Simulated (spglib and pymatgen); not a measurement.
```cif
data_B48La4Sm4
_chemical_formula_sum 'La4 Sm4 B48'
_space_group_name_H-M_alt 'Fm-3m'
_space_group_IT_number 225
_space_group_name_Hall '-F 4 2 3'
_cell_length_a 8.26429
_cell_length_b 8.26429
_cell_length_c 8.26429
_cell_angle_alpha 90.000
_cell_angle_beta 90.000
_cell_angle_gamma 90.000
loop_
_atom_site_label
_atom_site_type_symbol
_atom_site_symmetry_multiplicity
_atom_site_Wyckoff_symbol
_atom_site_fract_x
_atom_site_fract_y
_atom_site_fract_z
_atom_site_occupancy
La1 La 4 b 0.50000 0.50000 0.50000 1
Sm1 Sm 4 a 0.00000 0.00000 0.00000 1
B1 B 48 g 0.09978 0.25000 0.25000 1
```

Q: Which lines does a powder of this crystal give with Ag Kα radiation (λ = 0.560885 Å)?

A: Simulated powder pattern, Ag Kα, λ = 0.560885 Å (kinematic, ideal powder, no thermal factors, no anomalous dispersion; the 30 strongest lines at most, above 1 %, up to 2θ = 30°):

| 2θ (°) | d (Å) | I/Imax (%) | hkl |
|---|---|---|---|
| 7.78 | 4.132 | 61 | (200) |
| 11.02 | 2.922 | 100 | (220) |
| 13.50 | 2.386 | 44 | (222) |
| 15.60 | 2.066 | 23 | (400) |
| 17.46 | 1.848 | 56 | (420) |
| 19.14 | 1.687 | 31 | (422) |
| 22.13 | 1.461 | 12 | (440) |
| 23.50 | 1.377 | 35 | (442)+(600) |
| 24.79 | 1.307 | 25 | (620) |
| 26.02 | 1.246 | 16 | (622) |
| 27.20 | 1.193 | 2.9 | (444) |
| 28.33 | 1.146 | 10 | (640) |
| 29.42 | 1.104 | 21 | (642) |

Coordinates from mp-1222703 of the Materials Project (computed, not measured). Worked out with spglib and pymatgen to 0.01 Å.
